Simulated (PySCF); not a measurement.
C₄H₆ClF, SMILES C=C(Cl)[C@H](C)F. Coordinates come from a ωB97X-D3(BJ)/def2-SVP optimisation. The structure was generated by enumeration; whether it is a known compound was not checked. The values are those of a single conformer.

### Question
Give the equilibrium geometry at ωB97X-D3(BJ)/def2-SVP (PySCF confirms it by a frequency run) as a Z-matrix. (Estimate from the structure and the level; the computed values follow.)

### Answer
This is not unique; one that fits is 
```
C
F 1 1.3834
H 1 1.1050 2 107.64
C 1 1.5134 3 108.12 2 116.99
C 4 1.3290 1 125.14 3 -123.67
H 5 1.0917 4 118.96 1 0.46
H 5 1.0919 6 119.64 4 -179.54
C 1 1.5192 3 110.48 2 -118.80
H 8 1.0989 1 110.41 3 -61.45
H 8 1.0998 9 109.02 1 -120.76
H 8 1.1004 9 108.88 10 -118.86
Cl 4 1.7405 5 121.84 6 -179.39
```
